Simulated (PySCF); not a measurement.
Gas-phase reaction: 2 GeH₄ + O₂ = Ge₂O₂ + 4 H₂

Energies from PySCF, thermal terms from the rigid-rotor harmonic-oscillator model, ideal gas at 1 bar. † marks an energy on the PBE0/def2-TZVP geometry and frequencies; other levels use their own. MP2 and CCSD(T) freeze the core. 6-31G* has spherical d functions here. Open shells (unrestricted): O₂ (multiplicity 3); the rest are closed-shell singlets. Ge: all electrons, no relativistic terms. Ge₂O₂: computed as isolated molecules; such fragments, hydroxides, amides, oligomers or adducts are transient or little studied in the gas. MP2 isn't extrapolated to the basis-set limit; its ΔH°(298 K) is -351.5 kJ in def2-SVP and -448.6 kJ in def2-TZVPP. CCSD(T) isn't extrapolated to the basis-set limit; its ΔH°(298 K) is -320.2 kJ in def2-SVP and -399.5 kJ in def2-TZVPP. The harmonic model lacks anharmonicity and excited electronic states, which grow with temperature; levels with a mode under 35 cm⁻¹ are left out.

```csv
level,"ΔE electronic, kJ","ΔH°(298 K), kJ","ΔS°(298 K), J/K","ΔG°(1400 K), kJ"
BLYP/def2-TZVP†,-415,-438,180,-725
CCSD(T)/def2-TZVPP†,-376,-399,180,-686
HF/6-31G*,-204,-230,176,-516
M06-2X/def2-TZVP†,-448,-471,180,-758
MP2/def2-SVP†,-328,-352,180,-638
PBE0/def2-SVP†,-262,-286,180,-572
r2SCAN/def2-TZVP†,-348,-372,180,-658
ωB97X-V/def2-TZVP†,-342,-366,180,-652
```
ΔH° is lowest at M06-2X/def2-TZVP† and highest at HF/6-31G*. No reference value is set beside these.
